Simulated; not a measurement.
FSi, SMILES F[Si] (connectivity only; charge and spin as stated), neutral, multiplicity 2.

Coordinates come from a PBE0-D3(BJ)/def2-TZVPD optimisation.

Two levels are set side by side: PBE/def2-TZVPD and PBE0/def2-TZVPD. Energy differences of separate SCF runs at the same geometry; the states with an electron removed or added have multiplicity 1 and 3. Differences are taken from unrounded values.

```json
[
 {"quantity": "vertical ionisation energy (eV)", "PBE0": "7.62"},
 {"quantity": "vertical electron affinity (eV)", "PBE0": "0.70"}
]
```

### Question
What does PBE give, and how far is it from PBE0? (Estimate from the structure and the level; the computed values follow.)

### Answer

| quantity | PBE | PBE minus PBE0 |
|---|---|---|
| vertical ionisation energy (eV) | 7.51 | -0.11 |
| vertical electron affinity (eV) | 0.64 | -0.06 |
